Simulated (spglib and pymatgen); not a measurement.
# Cu2P2O7 structure problem

An unreduced description of a crystal follows.

```
CELL_PARAMETERS angstrom
      1.59594     0.00000    -4.34779
     -1.59594     8.19311     4.34779
      5.09812     4.09656    -4.34779
ATOMIC_POSITIONS crystal
  Cu 0.57382 0.01209 0.31244
  Cu 0.95146 0.38973 0.31244
  O  0.59190 0.65717 0.70528
  O  0.40654 0.32215 0.06898
  O  0.74191 0.68018 0.31244
  O  0.23874 0.05001 0.91960
  O  0.25798 0.33630 0.72846
  O  0.95410 0.75232 0.89642
  O  0.11776 0.07869 0.55590
  P  0.25433 0.49813 0.70892
  P  0.26187 0.89461 0.91596
```

Problem. What is the symmetry of this crystal? Give space group, standard cell and sites.

Solution. Monoclinic, point group 2, Pearson symbol mS22; the primitive cell holds 11 atoms. Sites, in one of the equivalent choices of origin:

Space group C2 (No. 5); a = 7.004 Å, b = 8.193 Å, c = 4.631 Å, α = γ = 90.00°, β = 110.16°

| atom | site | symmetry | x | y | z |
|---|---|---|---|---|---|
| Cu | 2a | 2 | 0.0000 | 0.6893 | 0.0000 |
| Cu | 2a | 2 | 0.0000 | 0.3117 | 0.0000 |
| P | 4c | 1 | 0.3018 | 0.4960 | 0.5909 |
| O | 4c | 1 | 0.1217 | 0.5000 | 0.2792 |
| O | 4c | 1 | 0.2080 | 0.8439 | 0.2240 |
| O | 4c | 1 | 0.1964 | 0.1532 | 0.2342 |
| O | 2b | 2 | 0.5000 | 0.4798 | 0.5000 |

The structure is the DFT-relaxed one (GGA, GGA+U or r2SCAN) of Materials Project entry mp-1225821. (spglib and pymatgen; tolerance 0.01 Å.)
